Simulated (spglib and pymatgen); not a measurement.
K₂SnO₂: one structure

K₂SnO₂: triclinic, a = 7.1869 Å, b = 7.4595 Å, c = 9.8608 Å, α = 85.54°, β = 70.58°, γ = 61.44°.

### Question
Compute d for (-1 1 0) and (3 1 -2) and their interplanar angle.

### Answer
d(-1 1 0) = 3.612 Å, d(3 1 -2) = 1.774 Å, angle between normals 130.7°; both lie in the zone [-1 -1 -2].

### Question
Give the spacings of the planes (2 -1 0) and (233) and the angle between them.

### Answer
d(2 -1 0) = 2.316 Å, d(233) = 2.055 Å, angle between normals 103.4°; both lie in the zone [-3 -6 8].

### Question
Compute d for (-2 3 -1) and (3 -2 2) and their interplanar angle.

### Answer
d(-2 3 -1) = 1.489 Å, d(3 -2 2) = 1.478 Å, angle between normals 165.3°; both lie in the zone [4 1 -5].

The structure is the DFT-relaxed one (GGA, GGA+U or r2SCAN) of Materials Project entry mp-752692. (spglib and pymatgen; tolerance 0.01 Å.)
